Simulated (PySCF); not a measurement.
Gas-phase reaction: Ge2O2 + O2 + 4 H2O → 2 Ge(OH)4

Computed with PySCF and rigid-rotor harmonic-oscillator thermochemistry at 1 bar. † marks an energy on the PBE0/def2-TZVP geometry and frequencies. MP2 and CCSD(T) freeze the core. Open shells (unrestricted): O2 (multiplicity 3); the rest are closed-shell singlets. Ge: all electrons, no relativistic terms. Ge2O2, Ge(OH)4: computed as isolated molecules; such fragments, hydroxides, amides, oligomers or adducts are transient or little studied in the gas. MP2 isn't extrapolated to the basis-set limit. CCSD(T) isn't extrapolated to the basis-set limit.

ωB97M-V/def2-TZVP† gives ΔH°(298 K) = -772 kJ.

Problem. What do r2SCAN/def2-TZVP†, MP2/def2-TZVPP†, CCSD(T)/def2-SVP† give?

Solution. r2SCAN/def2-TZVP†: -779 kJ; MP2/def2-TZVPP†: -843 kJ; CCSD(T)/def2-SVP†: -763 kJ. For scale, ΔH°(298 K) is -772 kJ at this level, -790 kJ at ωB97X-V/def2-TZVP†, and runs from -878 to -621 kJ over the 20 levels computed.
